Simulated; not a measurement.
Given:

```xyz
3
Lattice="0.0000 2.8794 2.8794 2.8794 0.0000 2.8794 2.8794 2.8794 0.0000" Properties=species:S:1:pos:R:3 pbc="T T T"
Ni     0.0000     0.0000     0.0000
Ge     1.4397     1.4397     1.4397
Ge     4.3191     4.3191     4.3191
```

Determine the space group and list the independent atoms.

Cubic, point group m-3m, Pearson symbol cF12; the primitive cell holds 3 atoms. Sites, in one of the equivalent choices of origin:

Space group Fm-3m (No. 225); a = b = c = 5.759 Å, α = β = γ = 90.00°

```csv
atom,site,symmetry,x,y,z
Ni,4a,m-3m,0.0000,0.0000,0.0000
Ge,8c,-43m,0.2500,0.2500,0.2500
```

The structure was relaxed: PBE, not spin-polarised, no dispersion term. These elements were put into this structure type; it need not be a real phase. (spglib and pymatgen; tolerance 0.01 Å.)
